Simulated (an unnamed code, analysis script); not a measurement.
# Calculated records

```
FeGe2: E(q) by the generalised Bloch theorem
1.0
    -2.95956    2.95956    2.45140
     2.95956   -2.95956    2.45140
     2.95956    2.95956   -2.45140
Fe Ge
2 4
Direct
  0.75000 0.75000 0.00000
  0.25000 0.25000 0.00000
  0.15489 0.65489 0.80979
  0.34511 0.15489 0.50000
  0.65489 0.84511 0.50000
  0.84511 0.34511 0.19021
# method: PBE, PAW set soft_1; spin spirals by the generalised Bloch theorem, no spin–orbit coupling (and 2 further levels or steps)
# program: the unnamed code and analysis script 1
# settings of one run: cutoff 420 eV, 8×8×8 k-mesh, Fermi-Dirac occupations, smearing width 0.05 eV, cone angle 90 °, directions locked on, wavevectors 8, starting moments 1.35 1.35 0 0 0 0 μB
# notes: In doubt: warnings of the run leave room for a lower electronic state (unnamed code), so energies may not be the lowest and differences between runs may mislead. The program’s warnings: symmetry auto disabled. No spin model is given, since this treatment keeps to cells with one magnetic atom. States with other phases between the sublattices can lie lower than any point of this path. Points of the path without a result: 1. They can lie above or below those tabled. In doubt: the program’s search for lower states was switched off, so a lower magnetic state than those reached may exist.
# lowest point with a result: q = (-0.5, 0.5, 0.5), -22.2 meV a magnetic atom from q = 0
# highest point with a result: 95.7 meV a magnetic atom
```

Measured cost of this study's runs, whether or not they are used above (unnamed code, FeGe2, 6 atoms, cutoff 420 eV), on shared hosts:

| run | level | k-mesh | hardware | runs | wall time |
| --- | --- | --- | --- | --- | --- |
| SCF | PBE, spin-polarised | 8×8×8 | 2 threads of Arm Neoverse V1 | 2 | 36 to 75 s each |
| SCF, from a saved state | PBE, spin-polarised | 10×10×10 | 4 threads of Arm Neoverse V1 | 1 | 16 s |
| SCF, from a saved state | PBE, spin spiral | 8×8×8 | 2 threads of Arm Neoverse V1 | 7 | 10 to 15 min each |
| SCF, from a saved state (stopped at its time limit) | PBE, spin spiral | 8×8×8 | 2 threads of Arm Neoverse V1 | 1 | 41 min |

Each time is that of one step. Some steps read the files of earlier runs, which need not all be listed here.

[Logs and program files are shortened in this print: banners, set-up blocks, solver, clock and traceback lines can be left out without a mark of their own.]

[Logs are printed without paths, hosts, clocks, repeated set-up lines and the standing remarks that a program may print on its own settings, such as how far it seeks lower states.]

[Hosts, paths, dates, database ids (printed as entryN), source tags and the programs' standing remarks are cut or masked in the printed files.]
